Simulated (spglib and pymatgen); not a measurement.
Simulated powder pattern, Fe Kα, λ = 1.93735 Å (kinematic, ideal powder, no thermal factors, no anomalous dispersion; the 14 strongest lines at most, above 1 %, up to 2θ = 90°):

```csv
2θ (°),I/Imax (%)
13.50,45
15.61,9.6
26.02,10
34.42,26
38.85,40
41.31,100
45.16,42
58.00,11
62.85,14
70.34,39
72.01,15
84.97,9.4
87.62,10
89.20,20
```

Q: Which structure gives this pattern?
A) Pr2Ir2O7, Fd-3m, origin choice 1 (No. 227), a = b = c = 10.4608 Å, α = β = γ = 90.00°
B) Pr4Mg5Ge6, Cmc2₁ (No. 36), a = 4.4851 Å, b = 20.1489 Å, c = 16.0726 Å, α = β = γ = 90.00°
C) Pr4MgIr, F-43m (No. 216), a = b = c = 14.2698 Å, α = β = γ = 90.00°

A: C, Pr4MgIr, F-43m (No. 216), a = b = c = 14.2698 Å, α = β = γ = 90.00°

Other candidates: Pr4Mg5Ge6, DFT-relaxed, Materials Project mp-1193603; Pr2Ir2O7, DFT-relaxed, Materials Project mp-558448.

Coordinates from mp-1209720 of the Materials Project (computed, not measured). Analysis: spglib and pymatgen, 0.01 Å.
